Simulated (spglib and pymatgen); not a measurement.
Rb$_{3}$ScI$_{6}$: cubic, a = 12.7283 Å, b = 12.7283 Å, c = 12.7283 Å, α = 90.00°, β = 90.00°, γ = 90.00°.

Q: Give the spacings of the planes (-1 2 2) and (322) and the angle between them.

A: d(-1 2 2) = 4.243 Å, d(322) = 3.087 Å, angle between normals 66.2°; both lie in the zone [0 1 -1].

Q: Compute d for (2 0 -1) and (1 -2 2) and their interplanar angle.

A: d(2 0 -1) = 5.692 Å, d(1 -2 2) = 4.243 Å, angle between normals 90.0°; both lie in the zone [-2 -5 -4].

Q: Give the spacings of the planes (-2 3 -1) and (0 1 -1) and the angle between them.

A: d(-2 3 -1) = 3.402 Å, d(0 1 -1) = 9.000 Å, angle between normals 40.9°; both lie in the zone [-1 -1 -1].

The structure is the DFT-relaxed one (GGA, GGA+U or r2SCAN) of Materials Project entry mp-1114154. Worked out with spglib and pymatgen to 0.01 Å.
